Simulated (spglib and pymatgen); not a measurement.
```
CELL_PARAMETERS angstrom
      6.36942     0.00000     0.00000
      0.00000     6.36942     0.00000
      0.00000     0.00000     9.63802
ATOMIC_POSITIONS crystal
  Eu 0.00000 0.00000 0.50000
  Eu 0.50000 0.50000 0.00000
  Tl 0.00000 0.00000 0.00000
  Tl 0.50000 0.50000 0.50000
  Mo 0.00000 0.50000 0.75000
  Mo 0.50000 0.00000 0.75000
  Mo 0.00000 0.50000 0.25000
  Mo 0.50000 0.00000 0.25000
  O  0.89085 0.30114 0.63858
  O  0.69886 0.89085 0.63858
  O  0.10915 0.69886 0.63858
  O  0.30114 0.10915 0.63858
  O  0.89085 0.69886 0.36142
  O  0.69886 0.10915 0.36142
  O  0.10915 0.30114 0.36142
  O  0.30114 0.89085 0.36142
  O  0.60915 0.19886 0.86142
  O  0.80114 0.60915 0.86142
  O  0.39085 0.80114 0.86142
  O  0.19886 0.39085 0.86142
  O  0.60915 0.80114 0.13858
  O  0.80114 0.39085 0.13858
  O  0.39085 0.19886 0.13858
  O  0.19886 0.60915 0.13858
```

Task: Compute the reciprocal basis b1, b2, b3 (a_i·b_j = 2π δ_ij).

Result: rows in 1/Å:
```
0.9865  0.0000  0.0000
0.0000  0.9865  0.0000
0.0000  0.0000  0.6519
```

Zone volume 0.6344 Å⁻³.

Task: Reduce the Γ-centred 4×4×4 Monkhorst–Pack mesh by symmetry and time reversal: how many points are left?

Result: 18 of 64.

Structure: Materials Project mp-510531, relaxed with DFT. By spglib and pymatgen, symprec 0.01 Å.
